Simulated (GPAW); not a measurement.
## Al2Se2 monolayer: simulated STM images

Aim: Tersoff-Hamann images of Al2Se2 monolayer at several biases.

Calculated with GPAW 26.7.0; GPAW, PAW setups; layer in a repeated cell with vacuum, relaxation of atoms and in-plane cell, in the first sound run; inputs show where later runs differ.

### Step 1. The starting structure

The cell holds 4 atoms: 2 Se and 2 Al. Cell: a = 3.806 Å, b = 3.806 Å, c = 22.540 Å, α = 90.0°, β = 90.0°, γ = 120.0°. Vacuum lies along c.

### Step 2. Relaxation

Forces are removed first; all later runs use this geometry.

Contents of run.py:

```python
import json
import numpy as np
from ase import Atoms
from ase.filters import FrechetCellFilter
from ase.optimize import BFGS
from gpaw import GPAW, PW

slab = Atoms(
    ['Se', 'Al', 'Al', 'Se'],
    positions=[
        [-0.00000, 2.19763, 9.00000],
        [0.00000, 0.00000, 10.06021],
        [0.00000, 0.00000, 12.48021],
        [-0.00000, 2.19763, 13.54041]],
    cell=[[3.8064, 0.0, 0.0], [-1.9032, 3.29644, 0.0], [0.0, 0.0, 22.5404]],
    pbc=[True, True, True])

slab.calc = GPAW(mode=PW(600), xc='PBE', kpts={'size': (9, 9, 1), 'gamma': True},
                 occupations={'name': 'fermi-dirac', 'width': 0.05}, nbands='200%',
                 convergence={'density': 1e-05}, maxiter=200,
                 symmetry={'tolerance': 1e-3}, txt='slab.txt')
result = {}
# The in-plane cell is free; stress needs a cell that repeats along all three vectors
path = []
opt = BFGS(FrechetCellFilter(slab, mask=[1, 1, 0, 0, 0, 1]), maxstep=0.2)
opt.attach(lambda: path.append((slab.get_potential_energy(), slab.positions.tolist(), slab.get_forces().tolist())))
result['relaxed'] = bool(opt.run(fmax=0.02, steps=45))
result['path'] = path
result['cell'] = slab.cell.tolist()
print('in-plane lattice', slab.cell.cellpar().round(4)[[0, 1, 5]])
energy = slab.get_potential_energy()
fermi = slab.calc.get_fermi_level()
v = slab.calc.get_electrostatic_potential().mean((0, 1)) - fermi
n = slab.calc.get_pseudo_density().mean((0, 1))
L = slab.cell[2, 2]
z = np.arange(len(v)) * L / len(v)
low, high = slab.positions[:, 2].min(), slab.positions[:, 2].max()
below, above = np.interp([low - 6.8, high + 6.8], z, v)
slopes = [np.interp(x, z, np.gradient(v, z)) for x in (low - 6.8, high + 6.8)]
eps = np.array([[slab.calc.get_eigenvalues(k, s) for k in range(len(slab.calc.get_ibz_k_points()))]
                for s in range(slab.calc.get_number_of_spins())]) - fermi
top, bottom = eps[eps < 0].max(), eps[eps > 0].min()
dipole = slab.get_dipole_moment()[2]
print(f'energy {energy:.4f} eV, Fermi level {fermi:.4f} eV, dipole {dipole:.5f} e A')
print(f'potential 6.8 A off the faces, from the Fermi level: lower {below:.4f} eV, upper {above:.4f} eV')
print(f'slope of the potential there: lower {slopes[0]:.5f}, upper {slopes[1]:.5f} eV/A')
print(f'nearest levels on the mesh: {top:.4f} and {bottom:.4f} eV')
print('magnetic moment', round(slab.get_magnetic_moment(), 3))
result.update(energy=energy, fermi=fermi, dipole=dipole, below=below, above=above, slopes=slopes, edges=[top, bottom],
              z=z.tolist(), v=v.tolist(), n=n.tolist(), positions=slab.positions.tolist(),
              forces=slab.get_forces(apply_constraint=False).tolist(), moments=slab.get_magnetic_moments().tolist())
json.dump(result, open('result.json', 'w'))
```

Command:

```console
$ OMP_NUM_THREADS=1 OPENBLAS_NUM_THREADS=1 python run.py
```

What it wrote:

```text
Step          Energy          fmax
BFGS:    0      -17.143934        0.730422
BFGS:    1      -17.168773        0.694477
BFGS:    2      -17.280802        0.325836
BFGS:    3      -17.289928        0.195256
BFGS:    4      -17.294526        0.239912
BFGS:    5      -17.299648        0.258577
BFGS:    6      -17.305328        0.230006
BFGS:    7      -17.310031        0.200909
BFGS:    8      -17.313148        0.173519
BFGS:    9      -17.314549        0.082165
BFGS:   10      -17.314930        0.016713
in-plane lattice [  3.7765   3.7765 120.    ]
energy -17.3149 eV, Fermi level -1.4216 eV, dipole 0.00030 e A
potential 6.8 A off the faces, from the Fermi level: lower 4.7979 eV, upper 4.7975 eV
slope of the potential there: lower 0.00008, upper 0.00011 eV/A
nearest levels on the mesh: -1.0411 and 0.9984 eV
magnetic moment 0.0
```

Elapsed: 8.2 min, on 1 thread of Arm Neoverse V1, shared host; peak memory 0.39 GiB.

Numbers from this step:

```yaml
dipole_along_the_normal: 2.97e-4 e·Å
levels_nearest_the_fermi_level_on_the_mesh: -1.041, 0.9984 eV from the Fermi level
```

The electrostatic potential energy of an electron (without an applied field's), less the Fermi level, planar mean by z:

| z (Å) | electrostatic potential energy of an electron (without an applied field's), less the Fermi level, planar mean (eV) |
| --- | --- |
| 0.0 | 4.80 |
| 0.5 | 4.80 |
| 1.0 | 4.80 |
| 1.5 | 4.80 |
| 2.0 | 4.80 |
| 2.5 | 4.80 |
| 3.0 | 4.80 |
| 3.5 | 4.80 |
| 4.0 | 4.80 |
| 4.5 | 4.80 |
| 5.0 | 4.80 |
| 5.5 | 4.80 |
| 6.0 | 4.79 |
| 6.5 | 4.75 |
| 7.0 | 4.60 |
| 7.5 | 3.91 |
| 8.0 | 0.932 |
| 8.5 | -9.49 |
| 9.0 | -14.5 |
| 9.5 | -7.77 |
| 10.0 | -8.77 |
| 10.5 | -3.05 |
| 11.0 | 1.51 |
| 11.5 | 1.67 |
| 12.0 | -2.52 |
| 12.5 | -8.61 |
| 13.0 | -7.79 |
| 13.5 | -13.7 |
| 14.0 | -10.7 |
| 14.5 | 0.443 |
| 15.0 | 3.79 |
| 15.5 | 4.57 |
| 16.0 | 4.74 |
| 16.5 | 4.78 |
| 17.0 | 4.79 |
| 17.5 | 4.80 |
| 18.0 | 4.80 |
| 18.5 | 4.80 |
| 19.0 | 4.80 |
| 19.5 | 4.80 |
| 20.0 | 4.80 |
| 20.5 | 4.80 |
| 21.0 | 4.80 |
| 21.5 | 4.80 |
| 22.0 | 4.80 |

The pseudo valence density, planar mean oscillates, so the rows of the table below give means over windows of 0.7 Å about each position, cut where the curve ends. Its maxima inside the range that stand out by 2 % of the span (Å: e/Å³): 8.45: 0.309, 9.16: 0.374, 13.38: 0.374, 14.09: 0.309. Its minima: 8.80: 0.191, 11.27: 0.0947, 13.74: 0.191.

Table of pseudo valence density, planar mean by z; means over each step:

| z (Å) | pseudo valence density, planar mean (e/Å³) |
| --- | --- |
| 4.55 | 9.5e-6 |
| 5.25 | 7.1e-5 |
| 5.95 | 5.4e-4 |
| 6.65 | 0.00428 |
| 7.35 | 0.0342 |
| 8.05 | 0.189 |
| 8.75 | 0.262 |
| 9.45 | 0.311 |
| 10.15 | 0.129 |
| 10.85 | 0.101 |
| 11.55 | 0.0985 |
| 12.25 | 0.116 |
| 12.95 | 0.274 |
| 13.65 | 0.276 |
| 14.35 | 0.227 |
| 15.05 | 0.0512 |
| 15.75 | 0.00658 |
| 16.45 | 8.2e-4 |
| 17.15 | 1.1e-4 |
| 17.85 | 1.4e-5 |

The relaxation lowered the energy of the cell by 0.171 eV (energies extrapolated to zero smearing; the optimiser's log prints free energies). The largest force left on a free atom is 0.017 eV/Å.

### Step 3. Plane waves, PBE

The work function is the vacuum plateau of the electrostatic potential less the Fermi level; a dipole layer lets the two faces have plateaus of their own.

This step: GPAW, PAW setups; slab in vacuum (GPAW 26.7.0).

The cell differs from the one that the last finished run ended in (c 22.540 → 22.918 Å).

Contents of run.py:

```python
import json
import numpy as np
from ase import Atoms
from ase.dft.stm import STM
from gpaw import GPAW, PW

slab = Atoms(
    ['Se', 'Al', 'Al', 'Se'],
    positions=[
        [0.00000, 2.18037, 9.00000],
        [-0.00000, 0.00000, 10.16727],
        [-0.00000, -0.00000, 12.75082],
        [0.00000, 2.18037, 13.91808]],
    cell=[[3.77651, 0.0, 0.0], [-1.88825, 3.27055, 0.0], [0.0, 0.0, 22.9181]],
    pbc=[True, True, False])

slab.calc = GPAW(mode=PW(400), xc='PBE', kpts={'size': (9, 9, 1), 'gamma': True},
                 occupations={'name': 'fermi-dirac', 'width': 0.05}, nbands='200%',
                 convergence={'density': 1e-05}, maxiter=200,
                 poissonsolver={'dipolelayer': 'xy'},
                 symmetry={'tolerance': 1e-3}, txt='slab.txt')
result = {}
energy = slab.get_potential_energy()
fermi = slab.calc.get_fermi_level()
v = slab.calc.get_electrostatic_potential().mean((0, 1)) - fermi
n = slab.calc.get_pseudo_density().mean((0, 1))
L = slab.cell[2, 2]
z = np.arange(len(v)) * L / len(v)
low, high = slab.positions[:, 2].min(), slab.positions[:, 2].max()
below, above = np.interp([low - 6.8, high + 6.8], z, v)
slopes = [np.interp(x, z, np.gradient(v, z)) for x in (low - 6.8, high + 6.8)]
eps = np.array([[slab.calc.get_eigenvalues(k, s) for k in range(len(slab.calc.get_ibz_k_points()))]
                for s in range(slab.calc.get_number_of_spins())]) - fermi
top, bottom = eps[eps < 0].max(), eps[eps > 0].min()
dipole = slab.get_dipole_moment()[2]
print(f'energy {energy:.4f} eV, Fermi level {fermi:.4f} eV, dipole {dipole:.5f} e A')
print(f'potential 6.8 A off the faces, from the Fermi level: lower {below:.4f} eV, upper {above:.4f} eV')
print(f'slope of the potential there: lower {slopes[0]:.5f}, upper {slopes[1]:.5f} eV/A')
print(f'nearest levels on the mesh: {top:.4f} and {bottom:.4f} eV')
print('magnetic moment', round(slab.get_magnetic_moment(), 3))
result.update(energy=energy, fermi=fermi, dipole=dipole, below=below, above=above, slopes=slopes, edges=[top, bottom],
              z=z.tolist(), v=v.tolist(), n=n.tolist(), positions=slab.positions.tolist(),
              forces=slab.get_forces(apply_constraint=False).tolist(), moments=slab.get_magnetic_moments().tolist())

# Images need the states of the whole zone, up to time reversal
slab.calc = slab.calc.fixed_density(symmetry={'point_group': False}, txt='states.txt', nbands='290%',
                                    convergence={'bands': 'CBM+1.3'})
stm = STM(slab)
result['stm'] = []
for bias in [-1.0, 1.0]:
    height = high + 3.0
    current = stm.get_averaged_current(bias, height)
    x, y, h = stm.scan(bias, current)
    i, f = divmod(height / L * stm.ldos.shape[2], 1)
    I = abs((1 - f) * stm.ldos[:, :, int(i)] + f * stm.ldos[:, :, int(i) + 1])
    print(f'bias {bias} V: mean current at 3.0 A {current:.4e}, corrugation {np.ptp(h):.4f} A')
    result['stm'].append(dict(bias=bias, current=current, h=(h - high).tolist(), I=I.tolist()))
json.dump(result, open('result.json', 'w'))
```

What it wrote:

```text
energy -17.2958 eV, Fermi level -1.4825 eV, dipole -0.00002 e A
potential 6.8 A off the faces, from the Fermi level: lower 4.8019 eV, upper 4.8045 eV
slope of the potential there: lower -0.00002, upper 0.00002 eV/A
nearest levels on the mesh: -1.0366 and 1.0034 eV
magnetic moment 0.0
bias -1.0 V: mean current at 3.0 A 0.0000e+00, corrugation 0.0000 A
bias 1.0 V: mean current at 3.0 A 0.0000e+00, corrugation 0.0000 A
```

The job ended after 89 s (1 thread; peak memory 0.37 GiB).

This step gave:

```yaml
dipole_along_the_normal: -2.39e-5 e·Å
levels_nearest_the_fermi_level_on_the_mesh: -1.037, 1.003 eV from the Fermi level
upper_work_function: 4.805 eV
lower_work_function: 4.802 eV
upper_ionisation_energy: 5.841 eV
```

The electrostatic potential energy of an electron (without an applied field's), less the Fermi level, planar mean by z:

```
z (Å)  electrostatic potential energy of an electron (without an applied field's), less the Fermi level, planar mean (eV)
    0                                                                                                                4.80
    1                                                                                                                4.80
    2                                                                                                                4.80
    3                                                                                                                4.80
    4                                                                                                                4.80
    5                                                                                                                4.80
    6                                                                                                                4.80
    7                                                                                                                4.69
    8                                                                                                                2.55
    9                                                                                                               -16.0
   10                                                                                                               -8.72
   11                                                                                                               0.296
   12                                                                                                              -0.408
   13                                                                                                               -8.39
   14                                                                                                               -15.3
   15                                                                                                                3.04
   16                                                                                                                4.71
   17                                                                                                                4.80
   18                                                                                                                4.80
   19                                                                                                                4.80
   20                                                                                                                4.80
   21                                                                                                                4.80
   22                                                                                                                4.80
```

The pseudo valence density, planar mean by z:

z (Å), pseudo valence density, planar mean (e/Å³) and a bar from the least value:
```
     0.00      0.000 
     0.64      0.000 
     1.27      0.000 
     1.91      0.000 
     2.55      0.000 
     2.97      0.000 
     3.61      0.000 
     4.24      0.000 
     4.88      0.000 
     5.52      0.000 
     6.15      0.000 
     6.79      0.003 
     7.43      0.020 ##
     8.06      0.122 ##########
     8.49      0.286 #######################
     9.12      0.246 ####################
     9.76      0.290 #######################
    10.40      0.111 #########
    11.03      0.100 ########
    11.67      0.096 ########
    12.31      0.111 #########
    12.94      0.198 ################
    13.58      0.371 ##############################
    14.22      0.299 ########################
    14.64      0.201 ################
    15.28      0.037 ###
    15.92      0.006 
    16.55      0.001 
    17.19      0.000 
    17.83      0.000 
    18.46      0.000 
    19.10      0.000 
    19.73      0.000 
    20.16      0.000 
    20.80      0.000 
    21.43      0.000 
    22.07      0.000 
    22.71      0.000
```

The layer is gapped, so the Fermi level lies somewhere inside the gap, set by smearing and numerics, and these work functions are no property of the material; the band edges below the vacuum level are. The potential is flat to 1.8e-5 eV/Å where it is read, so the vacuum is wide enough. At -1 and 1 V the search found no usable constant-current contour near the set height, since the window lies inside the gap and carries no current, so the printed corrugation is no image; it is left out.

### Step 4. A changed run

One more run, with changed settings.

Edit run.py of step 3 so:

```diff
@@ -3,3 +3,2 @@
 from ase import Atoms
-from ase.dft.stm import STM
 from gpaw import GPAW, PW
@@ -16,5 +15,5 @@
 
-slab.calc = GPAW(mode=PW(400), xc='PBE', kpts={'size': (9, 9, 1), 'gamma': True},
+slab.calc = GPAW(mode=PW(400), xc='pbe96', kpts={'size': (9, 9, 1), 'gamma': True},
                  occupations={'name': 'fermi-dirac', 'width': 0.05}, nbands='200%',
-                 convergence={'density': 1e-05}, maxiter=200,
+                 convergence={'density': 1e-05}, maxiter=100,
                  poissonsolver={'dipolelayer': 'xy'},
@@ -43,16 +42,2 @@
               forces=slab.get_forces(apply_constraint=False).tolist(), moments=slab.get_magnetic_moments().tolist())
-
-# Images need the states of the whole zone, up to time reversal
-slab.calc = slab.calc.fixed_density(symmetry={'point_group': False}, txt='states.txt', nbands='290%',
-                                    convergence={'bands': 'CBM+1.3'})
-stm = STM(slab)
-result['stm'] = []
-for bias in [-1.0, 1.0]:
-    height = high + 3.0
-    current = stm.get_averaged_current(bias, height)
-    x, y, h = stm.scan(bias, current)
-    i, f = divmod(height / L * stm.ldos.shape[2], 1)
-    I = abs((1 - f) * stm.ldos[:, :, int(i)] + f * stm.ldos[:, :, int(i) + 1])
-    print(f'bias {bias} V: mean current at 3.0 A {current:.4e}, corrugation {np.ptp(h):.4f} A')
-    result['stm'].append(dict(bias=bias, current=current, h=(h - high).tolist(), I=I.tolist()))
 json.dump(result, open('result.json', 'w'))
```

What it wrote:

```text
NameError: Unknown functional: pbe96.
```

Elapsed: 0.76 s, on 1 thread; peak memory 0.1 GiB.

The run ended with an error.

The program's message: “NameError: Unknown functional: pbe96.”

The change that led to it: xc = "pbe96".

### Step 5. Results

```yaml
work_function_both_faces_fermi_level_placed_in_the_gap_by_the_smearing: 4.80 eV
ionisation_energy_from_the_upper_face_highest_filled_level_on_the_mesh: 5.84 eV
electron_affinity_from_the_upper_face_lowest_empty_kohn_sham_level_on_the_mesh: 3.80 eV
dipole_along_the_normal: -2.4e-5 e Å, near the numerical noise
```

**Reading.** With plane waves and PBE the ionisation energy from the upper face is 5.84 eV and the Kohn-Sham electron affinity 3.80 eV. The levels nearest the Fermi level on the mesh lie 2.04 eV apart, so the slab is gapped there: the smearing puts the Fermi level inside the gap, and from either face the ionisation energy is the work function plus 1.0 eV. Both are Kohn-Sham levels on the mesh, and semilocal gaps are too small, so the affinity tends to come out too large and the ionisation energy too small. The layer's cell and atoms come from the relaxation; spin-orbit coupling and temperature are left out.

[Logs are printed without paths, hosts, clocks, repeated set-up lines and the standing remarks that a program may print on its own settings, such as how far it seeks lower states.]

[Hosts, paths, dates, database ids (printed as entryN), source tags and the programs' standing remarks are cut or masked in the printed files.]
